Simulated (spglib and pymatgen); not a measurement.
Film: TmTiGe, P4/nmm, origin choice 1 (No. 129), a = b = 4.0029 Å, c = 7.5942 Å, α = β = γ = 90.00°.

Substrate: GaN, P6₃mc (No. 186), a = b = 3.1889 Å, c = 5.1924 Å, α = β = 90.00°, γ = 120.00°; face (001).

### Question
Find a small coincidence cell for low-index faces of TmTiGe on GaN (001), and its misfit.

### Answer
Several could match; the one computed here: lattice matching after Zur and McGill, cells up to 250 Å², about 3 % in length and 1 % in angle, strain as put on the film; geometry alone, chemistry at the interface ignored.

```json
[
 {"film face": "(001)", "film meshes": "5", "substrate meshes": "9", "area (Å²)": "79.3", "side 1 (Å)": "5.52", "side 2 (Å)": "14.61", "angle (°)": "79.1", "strain 1 (%)": "-2.4", "strain 2 (%)": "+1.3"},
 {"film face": "(100)", "film meshes": "5", "substrate meshes": "17", "area (Å²)": "149.7", "side 1 (Å)": "8.44", "side 2 (Å)": "17.76", "angle (°)": "88.1", "strain 1 (%)": "-1.7", "strain 2 (%)": "+0.2"},
 {"film face": "(110)", "film meshes": "3", "substrate meshes": "14", "area (Å²)": "123.3", "side 1 (Å)": "5.52", "side 2 (Å)": "22.32", "angle (°)": "90.0", "strain 1 (%)": "-2.4", "strain 2 (%)": "-2.0"},
 {"film face": "(101)", "film meshes": "none", "substrate meshes": "–", "area (Å²)": "–", "side 1 (Å)": "–", "side 2 (Å)": "–", "angle (°)": "–", "strain 1 (%)": "–", "strain 2 (%)": "–"}
]
```

GaN: Structure: Materials Project mp-804, relaxed with DFT.

Structure: Materials Project mp-15293, relaxed with DFT. By spglib and pymatgen, symprec 0.01 Å.
